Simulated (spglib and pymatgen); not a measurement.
**LuCd2: one structure**

A powder of LuCd$_{2}$ is trigonal.

Simulated powder pattern, Cu Kα, λ = 1.54184 Å (kinematic, ideal powder, no thermal factors, no anomalous dispersion; the 18 strongest lines at most, above 1 %, up to 2θ = 90°):

| 2θ (°) | I/Imax (%) |
|---|---|
| 20.85 | 6.4 |
| 25.97 | 1.1 |
| 33.54 | 100 |
| 36.53 | 77 |
| 42.43 | 1.3 |
| 45.37 | 1.1 |
| 50.42 | 32 |
| 53.41 | 8.3 |
| 57.20 | 1.2 |
| 57.96 | 1.7 |
| 63.85 | 31 |
| 65.75 | 14 |
| 66.45 | 25 |
| 77.63 | 8.4 |
| 82.09 | 1.4 |
| 87.26 | 14 |
| 88.53 | 6.6 |
| 89.61 | 12 |

Problem. Assign Miller indices and find the cell.

Solution. Centring P, a = b = 4.920 Å, c = 3.431 Å, α = β = 90.00°, γ = 120.00°. Lines: 20.85° (1 0 -1 0), 25.97° (0001), 33.54° (0 1 -1 1)+(1 0 -1 1), 36.53° (1 1 -2 0), 42.43° (2 0 -2 0), 45.37° (1 1 -2 1), 50.42° (2 0 -2 1)+(0 2 -2 1), 53.41° (0002), 57.20° (2 1 -3 0), 57.96° (1 0 -1 2)+(0 1 -1 2), 63.85° (1 2 -3 1)+(2 1 -3 1), 65.75° (3 0 -3 0), 66.45° (1 1 -2 2), 77.63° (2 2 -4 0), 82.09° (2 1 -3 2)+(1 2 -3 2), 87.26° (3 1 -4 1)+(1 3 -4 1), 88.53° (0 1 -1 3)+(1 0 -1 3), 89.61° (3 0 -3 2)+(0 3 -3 2). The structure behind the pattern has space group P-3m1 (No. 164); the lines alone need not fix it.

Coordinates from mp-1062310 of the Materials Project (computed, not measured). By spglib and pymatgen, symprec 0.01 Å.
